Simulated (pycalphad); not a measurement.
CALPHAD calculation (pycalphad, COST 507 light-alloy database (1999)), 1 atm. The data set is of 1999 and partly superseded. Diffusion is slow at the low end, where real alloys seldom reach equilibrium.

# Ni-2.3Cu (at.%): equilibrium cooling sequence

```csv
T (K),phases above,phases below
1721.3,LIQUID,FCC_A1 + LIQUID
1719.5,FCC_A1 + LIQUID,FCC_A1
```

Changes were sought between steps of 50 K, so a narrower field can be missed.

FCC_A1 is fcc.
